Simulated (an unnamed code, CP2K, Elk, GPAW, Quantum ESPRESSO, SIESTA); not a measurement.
**One structure in several programs: CdIn (P1, 2 atoms in the cell)**

Self-consistent single point, at a second geometry (lattice scaled by 0.98). First geometry:

```
CELL_PARAMETERS angstrom
      3.14011     0.00000     0.00000
     -1.57005     2.71942     0.00000
      0.00000     0.00000     5.77185
ATOMIC_POSITIONS crystal
  Cd 0.01603 0.01812 0.49114
  In 0.65064 0.31521 0.00886
```

Shared settings, as the unnamed code writes them: kpoints.mp_grid.grid = 8 8 4; scf.occupations.method = fermi_dirac; scf.occupations.width = 0.05 eV. Potentials and cutoffs stand in the table.

```json
[
 {"code": "Elk", "model": "PBEsol, all-electron FP-LAPW, Elk's shipped species files, APW+lo basis with extra local orbitals", "ΔF from the first geometry (meV/atom)": "2.1", "pressure (GPa)": "–", "largest force (eV/Å)": "–", "cutoff": "rgkmax 8"},
 {"code": "SIESTA", "model": "GGA PBEsol, numerical atomic orbitals DZP, PseudoDojo PBEsol standard norm-conserving potentials (rewritten from UPF to PSML)", "ΔF from the first geometry (meV/atom)": "-12.1", "pressure (GPa)": "0.59", "largest force (eV/Å)": "0.201", "cutoff": "grid 350 Ry"},
 {"code": "CP2K", "model": "PBEsol, GPW, DZVP-MOLOPT-SR-GTH basis, GTH-PBE potentials (GTH_POTENTIALS)", "ΔF from the first geometry (meV/atom)": "6.8", "pressure (GPa)": "2.31", "largest force (eV/Å)": "0.230", "cutoff": "grid 500 Ry"},
 {"code": "GPAW", "model": "PBEsol, GPAW PAW datasets PBEsol (made by gpaw-setup)", "ΔF from the first geometry (meV/atom)": "-3.4", "pressure (GPa)": "0.82", "largest force (eV/Å)": "0.207", "cutoff": "550 eV"},
 {"code": "unnamed code", "model": "PBEsol, PAW files made with PBE", "ΔF from the first geometry (meV/atom)": "-0.1", "pressure (GPa)": "1.42", "largest force (eV/Å)": "0.211", "cutoff": "default"},
 {"code": "Quantum ESPRESSO", "model": "PBEsol, GBRV 1.5 ultrasoft (PBESOL) pseudopotentials", "ΔF from the first geometry (meV/atom)": "1.0", "pressure (GPa)": "0.72", "largest force (eV/Å)": "0.213", "cutoff": "40 Ry"}
]
```

For Quantum ESPRESSO (by 0.8 GPa) the energy change implies a higher mean pressure, against the two pressures, than for the other programs: a sign of finite-basis (Pulay) stress.

A dash marks a value that a program does not give, or that is left out as unsure.

The spread over the programs that give each value: ΔF from the first geometry within 18.9 meV/atom; pressure within 1.72 GPa; largest force within 0.029 eV/Å.

SIESTA and CP2K use small atom-centred bases, whose incompleteness enters pressures, forces and empty levels differently from a plane-wave cutoff. Elk treats all electrons, but the usual bases taken here (sphere radii, linearisation, local orbitals, empty states) were not tested for convergence, so the values are no reference for the others. The unnamed code's pressure is given at a fixed set of plane waves, as the other plane-wave codes print theirs. In the pressure, CP2K (by 1.50) lies more than 1 GPa from the median of the plane-wave programs.

The starting cell comes from a database of computed structures (which also holds hypothetical and non-ambient phases and stackings), without a prior relaxation at this level. Its atoms were displaced at random from the sites of space group no. 187. For this run, on top of that: lattice scaled by 0.98.

Keys are those of the unnamed code.
